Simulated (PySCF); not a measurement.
These are PBE0-D4/def2-TZVP (PySCF) values and carry that method's errors. All species are isolated molecules in the gas phase. One relaxed conformer stands for a flexible species; it need not be the lowest. Delta-SCF ions had no search for a lower state. Excitations are Tamm–Dancoff values on a coarser integration grid. The basis has no diffuse functions, so Rydberg states are missing or too high.

Reference species (SMILES): `Cl[SiH2]O` (H–O–Si–Cl torsion 61°) (neutral, multiplicity 1).

The HOMO is -8.88 eV. The HOMO–LUMO gap comes out as 9.06 eV, the vertical ionisation energy (Delta-SCF) is 11.22 eV and the T1 excitation (TDA) is 7.24 eV.

Changed species: `N[SiH2]Cl` (X = amino; the reference has X = hydroxy).

Predict the effect on the HOMO, HOMO–LUMO gap, vertical ionisation energy (Delta-SCF) and T1 excitation (TDA).

the HOMO rises by 0.83 eV, to -8.05 eV; the HOMO–LUMO gap decreases by 0.62 eV, to 8.44 eV; the vertical ionisation energy (Delta-SCF) falls by 0.88 eV, to 10.34 eV; the T1 excitation (TDA) decreases by 0.76 eV, to 6.48 eV.
